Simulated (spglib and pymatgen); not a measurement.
Space group Pnma (No. 62); a = 9.4184 Å, b = 7.5297 Å, c = 15.0714 Å, α = 90.00°, β = 90.00°, γ = 90.00°

```json
[
 {"atom": "Cs", "site": "4c", "symmetry": ".m.", "x": "0.0316", "y": "0.7500", "z": "0.2026"},
 {"atom": "Cs", "site": "4c", "symmetry": ".m.", "x": "0.1757", "y": "0.2500", "z": "0.4216"},
 {"atom": "Tl", "site": "4c", "symmetry": ".m.", "x": "0.1875", "y": "0.2500", "z": "0.0700"},
 {"atom": "Cl", "site": "4a", "symmetry": "-1", "x": "0.0000", "y": "0.0000", "z": "0.0000"},
 {"atom": "Cl", "site": "8d", "symmetry": "1", "x": "0.1573", "y": "0.0069", "z": "0.6238"},
 {"atom": "Cl", "site": "4c", "symmetry": ".m.", "x": "0.2026", "y": "0.7500", "z": "0.4151"},
 {"atom": "Cl", "site": "4c", "symmetry": ".m.", "x": "0.0251", "y": "0.2500", "z": "0.2020"}
]
```

Question: List all atoms of the conventional cell.

Answer: 32 atoms, in fractional coordinates:

| atom | x | y | z |
|---|---|---|---|
| Cs | 0.0316 | 0.7500 | 0.2026 |
| Cs | 0.4684 | 0.2500 | 0.7026 |
| Cs | 0.5316 | 0.7500 | 0.2974 |
| Cs | 0.9684 | 0.2500 | 0.7974 |
| Cs | 0.1757 | 0.2500 | 0.4216 |
| Cs | 0.3243 | 0.7500 | 0.9216 |
| Cs | 0.6757 | 0.2500 | 0.0784 |
| Cs | 0.8243 | 0.7500 | 0.5784 |
| Tl | 0.1875 | 0.2500 | 0.0700 |
| Tl | 0.3125 | 0.7500 | 0.5700 |
| Tl | 0.6875 | 0.2500 | 0.4300 |
| Tl | 0.8125 | 0.7500 | 0.9300 |
| Cl | 0.0000 | 0.0000 | 0.0000 |
| Cl | 0.0000 | 0.5000 | 0.0000 |
| Cl | 0.5000 | 0.0000 | 0.5000 |
| Cl | 0.5000 | 0.5000 | 0.5000 |
| Cl | 0.1573 | 0.0069 | 0.6238 |
| Cl | 0.1573 | 0.4931 | 0.6238 |
| Cl | 0.3427 | 0.5069 | 0.1238 |
| Cl | 0.3427 | 0.9931 | 0.1238 |
| Cl | 0.6573 | 0.0069 | 0.8762 |
| Cl | 0.6573 | 0.4931 | 0.8762 |
| Cl | 0.8427 | 0.5069 | 0.3762 |
| Cl | 0.8427 | 0.9931 | 0.3762 |
| Cl | 0.2026 | 0.7500 | 0.4151 |
| Cl | 0.2974 | 0.2500 | 0.9151 |
| Cl | 0.7026 | 0.7500 | 0.0849 |
| Cl | 0.7974 | 0.2500 | 0.5849 |
| Cl | 0.0251 | 0.2500 | 0.2020 |
| Cl | 0.4749 | 0.7500 | 0.7020 |
| Cl | 0.5251 | 0.2500 | 0.2980 |
| Cl | 0.9749 | 0.7500 | 0.7980 |

Coordinates from mp-541696 of the Materials Project (computed, not measured). Analysis: spglib and pymatgen, 0.01 Å.
